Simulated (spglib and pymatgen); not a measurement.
Simulated powder pattern, Cu Kα, λ = 1.54184 Å (kinematic, ideal powder, no thermal factors, no anomalous dispersion; the 14 strongest lines at most, above 1 %, up to 2θ = 90°):

```json
[
 {"2θ (°)": "27.50", "I/Imax (%)": "25"},
 {"2θ (°)": "29.08", "I/Imax (%)": "42"},
 {"2θ (°)": "29.76", "I/Imax (%)": "20"},
 {"2θ (°)": "30.01", "I/Imax (%)": "98"},
 {"2θ (°)": "30.10", "I/Imax (%)": "74"},
 {"2θ (°)": "30.63", "I/Imax (%)": "41"},
 {"2θ (°)": "30.67", "I/Imax (%)": "100"},
 {"2θ (°)": "30.85", "I/Imax (%)": "42"},
 {"2θ (°)": "32.24", "I/Imax (%)": "66"},
 {"2θ (°)": "36.89", "I/Imax (%)": "31"},
 {"2θ (°)": "38.47", "I/Imax (%)": "23"},
 {"2θ (°)": "42.78", "I/Imax (%)": "29"},
 {"2θ (°)": "52.68", "I/Imax (%)": "23"},
 {"2θ (°)": "53.70", "I/Imax (%)": "19"}
]
```

Question: Which structure gives this pattern?
A) Sr2GeN2, Cmce (No. 64), a = 5.4227 Å, b = 11.3740 Å, c = 12.2072 Å, α = β = γ = 90.00°
B) Sr4Ti3O10, I4/mmm (No. 139), a = b = 3.9107 Å, c = 28.1832 Å, α = β = γ = 90.00°
C) Sr2GeO4, P2₁/c (No. 14), a = 5.8489 Å, b = 7.2258 Å, c = 11.1099 Å, α = γ = 90.00°, β = 116.97°
D) Sr2LiGe3, Pnnm (No. 58), a = 11.1824 Å, b = 11.9132 Å, c = 4.6361 Å, α = β = γ = 90.00°

Answer: C, Sr2GeO4, P2₁/c (No. 14), a = 5.8489 Å, b = 7.2258 Å, c = 11.1099 Å, α = γ = 90.00°, β = 116.97°

Other candidates: Sr4Ti3O10, DFT-relaxed, Materials Project mp-31213; Sr2LiGe3, DFT-relaxed, Materials Project mp-1191694; Sr2GeN2, DFT-relaxed, Materials Project mp-568338.

Coordinates from mp-542085 of the Materials Project (computed, not measured). By spglib and pymatgen, symprec 0.01 Å.
